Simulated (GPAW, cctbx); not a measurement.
# How far are the atoms of Sc3TlB from free atoms?

Question: by how much does bonding change the X-ray structure factors of Sc3TlB, how firmly does DFT give the change, and what does a routine refinement make of it?

The structure was built from the perovskite structure type, with a starting volume within about 10 % of a database entry's, and then relaxed; it need not be the stable form. All numbers below are calculated.

## 1. Find the equilibrium geometry

The density hangs on the geometry, so cell and atoms are relaxed first, with the symmetry held. The cutoff is set higher than for the density because stress converges slowly with plane waves.

Settings: GPAW 26.7.0, PBE, 670 eV, 4×4×4 k-points, Fermi–Dirac width 0.1 eV, BFGS to 0.03 eV/Å.

```text
cell
1.0
     4.601863063    0.000000000    0.000000000
     0.000000000    4.601863063    0.000000000
     0.000000000    0.000000000    4.601863063
Tl B Sc
1 1 3
Direct
0.000000000 0.000000000 0.000000000
0.500000000 0.500000000 0.500000000
0.000000000 0.500000000 0.500000000
0.500000000 0.000000000 0.500000000
0.500000000 0.500000000 0.000000000
```

```console
$ OMP_NUM_THREADS=1 mpirun -n 4 gpaw python run.py > gpaw.log
```

```text
BFGS:    0      -25.050724        0.558533
BFGS:    1      -25.063613        0.506575
BFGS:    2      -25.125807        0.023702
cell  4.6815 4.6815 4.6815  90.00 90.00 90.00
volume 102.601 A^3, largest force 0.000 eV/A, largest stress 0.19 GPa
```

After 2 steps the volume has changed by +5.3 % and the energy by -0.075 eV; the largest stress left is 0.19 GPa. It took 25 s on 4 cores of Intel(R) Xeon(R) Platinum 8488C (Sapphire Rapids) (shared host), peak memory 0.88 GiB.

Relaxed structure: Pm-3m (no. 221), a = 4.6815 Å, b = 4.6815 Å, c = 4.6815 Å, α = 90.00°, β = 90.00°, γ = 90.00°.

```
atom  mult.    x    y    z
 Tl1      1    0    0    0
 Sc1      3    0  1/2  1/2
  B1      1  1/2  1/2  1/2
```

## 2. The all-electron density

X-rays see the whole electron density, so the PAW density is rebuilt with its core regions. Subtracting spherical free atoms from the same code cancels the cores and leaves the deformation density Δρ, the part due to bonding.

Settings: PBE, 550 eV, 5×5×5 k-points, Fermi–Dirac width 0.1 eV; primitive cell of 5 atoms.

```console
$ OMP_NUM_THREADS=1 mpirun -n 4 gpaw python run.py > gpaw.log
```

```text
|iter:   1|       0s |  -29.718952 | +0.40 |       |
|iter:   2|       0s |  -28.245005 | -0.44 | -1.03 |
|iter:   3|       1s |  -25.115996 | +0.38 | -1.09 |
...
|iter:  14|       6s |  -25.078901c| -6.76 | -6.17c|
|iter:  15|       6s |  -25.078901c| -7.03 | -6.59c|
|iter:  16|       7s |  -25.078901c| -7.71c| -6.88c|
```

```text
grid (54, 54, 54)  electrons 149.000  moved by bonding 1.197 e
deformation density beyond 0.5 A of the nuclei: max 0.090, min -0.069 e/A^3
atom        x       y       z   Voronoi charge  moment
Tl1    0.0000  0.0000  0.0000     -0.072       0.00
Sc2    0.0000  0.5000  0.5000      0.242       0.00
Sc3    0.5000  0.0000  0.5000      0.242       0.00
Sc4    0.5000  0.5000  0.0000      0.242       0.00
B 5    0.5000  0.5000  0.5000     -0.655       0.00
mean inner potential of superposed free atoms 19.555 V
total magnetic moment 0.000 muB
```

Deformation density in a plane through the shortest contact of the Sc atom at the origin, in 0.01 e/Å³ (clipped at ±99); x from -1.6 to 3.9 Å, y from 2.4 down to -2.4 Å:

```text
  1   2   1  -2  -5  -4  -1   2   2   0  -1  -2   0   1   2   1
  0   2   2   2   2   2   2   2   1   0  -2  -2  -1   1   2   2
  1   1   1   1   1   1   1   1   1   1   1   1   1   1   1   1
  4   2   0  -1  -1  -1  -1   1   3   4   5   5   4   3   1  -1
  6   4   0  -3   0  -2  -3   1   5   7   7   7   7   6   2  -2
  7   6   1   1   .  -2   1   3   7   7   7   .   6   7   4   1
  7   7   4   9   .   .   9   4   7   6   .   .   7   7   6   6
  7   6   1   1   .  -2   1   3   7   7   7   .   6   7   4   1
  6   4   0  -3   0  -2  -3   1   5   7   7   7   7   6   2  -2
  4   2   0  -1  -1  -1  -1   1   3   4   5   5   4   3   1  -1
  1   1   1   1   1   1   1   1   1   1   1   1   1   1   1   1
  0   2   2   2   2   2   2   2   1   0  -2  -2  -1   1   2   2
  1   2   1  -2  -5  -4  -1   2   2   0  -1  -2   0   1   2   1
```

Atoms in or within 0.15 Å of the plane: Sc (0.0, 0.0), B (2.3, 0.0) Å. Dots mark points within about 0.45 Å of a nucleus; large values next to them are atomic features.

B gains most (-0.66 e) and Sc loses most (+0.24 e), as electronegativity suggests. Such charges fall far short of formal ones, since overlapping free atoms already put density on their neighbours. Along the shortest contact from the Sc atom at the map's origin, Sc–B at 2.34 Å, Δρ is +0.06 e/Å³ at the midpoint and highest, +0.09, 0.56 Å from Sc (points within 0.5 Å of a nucleus left out): a modest build-up. At the midpoints of other shortest contacts it is +0.01 (Tl–Sc, 3.31 Å) and 0.00 (Sc–Sc, 3.31 Å) e/Å³. Point values carry grid noise of about 0.01 e/Å³. The run needed 16 iterations, 14 s.

## 3. Structure factors

The Fourier components of Δρ, added to those of the free atoms, give the static X-ray structure factors; the Mott–Bethe relation turns them into the Fourier components V of the potential that fast electrons feel.

```text
static structure factors of the conventional cell: F in electrons, V (Mott-Bethe) in volts
   h  k  l      d  |F| table  |F| free   |F| DFT   change   |V| free  |V| DFT  change %
   0  1  0  4.6815    54.211    54.152    53.688   -0.464     0.830    1.284     54.8
   0  1  1  3.3103    59.513    59.505    59.948    0.443     2.690    2.473     -8.1
   1  1  1  2.7029   113.920   113.797   113.289   -0.508     8.225    8.391      2.0
   0  2  0  2.3407   114.519   114.408   114.187   -0.221     8.467    8.521      0.6
   0  2  1  2.0936    49.312    49.293    49.165   -0.127     1.118    1.143      2.2
   1  2  1  1.9112    52.663    52.650    52.439   -0.211     2.015    2.050      1.7
   0  2  2  1.6552    99.900    99.869    99.902    0.033     6.013    6.009     -0.1
   1  2  2  1.5605    45.649    45.605    45.715    0.109     1.022    1.010     -1.2
   0  3  0  1.5605    45.649    45.605    45.653    0.048     1.022    1.017     -0.5
   0  3  1  1.4804    48.549    48.509    48.523    0.014     1.615    1.613     -0.1
   1  3  1  1.4115    88.769    88.769    88.849    0.080     4.471    4.464     -0.2
   2  2  2  1.3514    90.229    90.244    90.283    0.039     4.794    4.791     -0.1
   0  3  2  1.2984    42.811    42.759    42.777    0.018     0.922    0.921     -0.1
   1  3  2  1.2512    45.549    45.496    45.511    0.015     1.364    1.363     -0.1
```

The largest X-ray change is -0.51 e on 111, 0.4 % of |F|. For electrons V goes as (Z − F)/g², so a change of F counts against Z − F, which is small at low angle and wherever the atoms' terms cancel: |V| of 010 moves by +54.8 % (0.83 to 1.28 V) against -0.9 % in |F|. The tabulated Hartree–Fock atoms differ from the free DFT atoms by up to 0.12 e, so the choice of reference atom matters too.

## 4. The functional ladder

The same geometry is run with other functionals, to see whether the bonding signal is larger than the spread between approximations. Free atoms are LDA for LDA and PBE otherwise. Any other changed setting is in the row's label.

| run | ΔF 111 (e) | ΔF 010 (e) | ΔF 011 (e) | q(B) (e) | moved (e) | time |
| --- | --- | --- | --- | --- | --- | --- |
| PBE | -0.508 | -0.464 | +0.443 | -0.655 | 1.197 | 14 s |
| LDA | -0.487 | -0.456 | +0.445 | -0.638 | 1.171 | 12 s |
| revPBE | -0.508 | -0.463 | +0.448 | -0.663 | 1.222 | 13 s |

At the base's settings ΔF(111) spans -0.508 to -0.487 e, a spread of 4 % of the PBE value; over the three listed reflections the spread is at most 4 %, so sign and size hold across the functionals. Times are from shared hosts.

## 5. Refining ordinary atoms against data with bonding

Routine crystallography fits spherical atoms. To see the bias, intensities are simulated from tabulated atoms plus the DFT change ΔF, so that bonding alone can misfit (6666 reflections of the full sphere, merged to the counts below, to 0.4 Å, 0.5 % proportional noise plus counting noise, assumed isotropic U as listed, Δρ smeared by the mean U) and refined with cctbx over different ranges.

| range | data | R1 | GooF | U Tl1 (true 0.0035) | U Sc1 (true 0.0058) | U B1 (true 0.0083) | largest shift (Å) | Δρ max, min (e/Å³) |
| --- | --- | --- | --- | --- | --- | --- | --- | --- |
| all data | 212 | 0.0018 | 1.30 | 0.0035 | 0.0058 | 0.0086 | 0.0000 | 0.21, -0.23 |
| low resolution, d > 0.84 | 33 | 0.0022 | 2.35 | 0.0034 | 0.0057 | 0.0084 | 0.0000 | 0.11, -0.11 |
| high order, d < 0.75 | 168 | 0.0016 | 0.97 | 0.0035 | 0.0058 | 0.0086 | 0.0000 | 0.13, -0.18 |
| occupancies free, d > 0.7 | 51 | 0.0020 | 1.95 | 0.0035 | 0.0057 | 0.0104 | 0.0000 | 0.09, -0.10 |

With all data GooF is 1.30, diluted by the many high-angle data; the misfit shows at low resolution; the top residual peak, near noise level, lies 0.00 Å from B and 2.34 Å from Sc, on the atom. No U is off by more than 3 s.u. at low resolution. Symmetry fixes every coordinate, so the shifts are zero by construction. With Tl1 held at 1 and the scale free, the other occupancies refine to Sc1 0.997(0.002) and B1 1.044(0.021), within three s.u. of full.

## 6. Answer

Bonding moves 1.20 e in the primitive cell of Sc3TlB and changes the structure factors of the conventional cell in the table above by at most 0.51 e (111, 0.4 %), and among reflections above 2 % of the strongest by up to 0.9 % (010). The shortest bond, Sc–B, has Δρ = +0.06 e/Å³ at its midpoint. At the base's settings ΔF(111) spans -0.508 to -0.487 e, a spread of 4 % of the PBE value; over the three listed reflections the spread is at most 4 %, so sign and size hold across the functionals. With all data GooF is 1.30, diluted by the many high-angle data. Limits: static density, frozen cores, no spin–orbit coupling.

[Outputs are excerpts: Python notices, other lines and further rows are left out; steps that failed or that the build refused (PBEsol, TPSS) are not shown.]

[Logs are printed without paths, hosts, clocks, repeated set-up lines and the standing remarks that a program may print on its own settings, such as how far it seeks lower states.]
